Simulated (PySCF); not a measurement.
Gas-phase reaction: BH₂Cl + BCl₃ ⇌ 2 BH + 2 Cl₂

Method: PySCF energies plus ideal-gas RRHO corrections (1 bar). † marks an energy on the PBE0/def2-TZVP geometry and frequencies. MP2 and CCSD(T) freeze the core. All species are closed-shell singlets. B3LYP is the form with VWN-RPA correlation. BH₂Cl: computed as isolated molecules; such fragments, hydroxides, amides, oligomers or adducts are transient or little studied in the gas. MP2 isn't extrapolated to the basis-set limit; its ΔH°(298 K) is 1539.3 kJ in def2-SVP and 1459.3 kJ in def2-TZVPP. CCSD(T) isn't extrapolated to the basis-set limit; its ΔH°(298 K) is 1437.1 kJ in def2-SVP and 1362.5 kJ in def2-TZVPP. The harmonic model lacks anharmonicity and excited electronic states, which grow with temperature; levels with a mode under 35 cm⁻¹ are left out.

ΔH° and ΔS° at 298 K: B3LYP/def2-TZVP† 1374 kJ, 265 J/K; CCSD(T)/def2-SVP† 1437 kJ, 265 J/K; CCSD(T)/def2-TZVPP† 1363 kJ, 265 J/K; MP2/def2-SVP† 1539 kJ, 265 J/K; MP2/def2-TZVPP† 1459 kJ, 265 J/K.

Question: With the heat capacities included, give log10 K (1 bar) at 800, 1000, 1600, 1800, 2000 K from B3LYP/def2-TZVP†, CCSD(T)/def2-SVP†, CCSD(T)/def2-TZVPP†, MP2/def2-SVP†, MP2/def2-TZVPP†.

Answer: 
```tsv
T (K)	B3LYP/def2-TZVP†	CCSD(T)/def2-SVP†	CCSD(T)/def2-TZVPP†	MP2/def2-SVP†	MP2/def2-TZVPP†
800	-75.6	-79.8	-74.9	-86.4	-81.2
1000	-57.7	-61.0	-57.1	-66.3	-62.1
1600	-30.8	-32.8	-30.4	-36.2	-33.6
1800	-25.8	-27.6	-25.5	-30.6	-28.3
2000	-21.8	-23.5	-21.5	-26.2	-24.1
```
